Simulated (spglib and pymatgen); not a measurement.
Space group Immm (No. 71); a = 4.204 Å, b = 7.439 Å, c = 14.419 Å, α = β = γ = 90.00°

```
atom  site  symmetry       x       y       z
----  ----  --------  ------  ------  ------
La      2d       mmm  0.0000  0.5000  0.0000
La      4i       mm2  0.0000  0.0000  0.1297
Zn      8l       m..  0.0000  0.1901  0.3266
Pd      4j       mm2  0.0000  0.5000  0.2160
Pd      4h       m2m  0.5000  0.1976  0.0000
```

### Question
What layers does a cut along (010) meet, and what is the surface unit cell?

### Answer
Surface mesh 4.204 Å × 14.419 Å, angle 90.0°, area 60.61 Å². The stacking repeats (up to a lateral shift) every 3.719 Å. Layers (atoms within 0.1 Å grouped), per mesh:

```tsv
layer	height (Å)	atoms	gap to next (Å)
1	0.00	La3 Pd2	1.43
2	1.43	Zn2 Pd	0.85
3	2.29	Pd Zn2	1.43
```

The structure is the DFT-relaxed one (GGA, GGA+U or r2SCAN) of Materials Project entry mp-1101768. (spglib and pymatgen; tolerance 0.01 Å.)
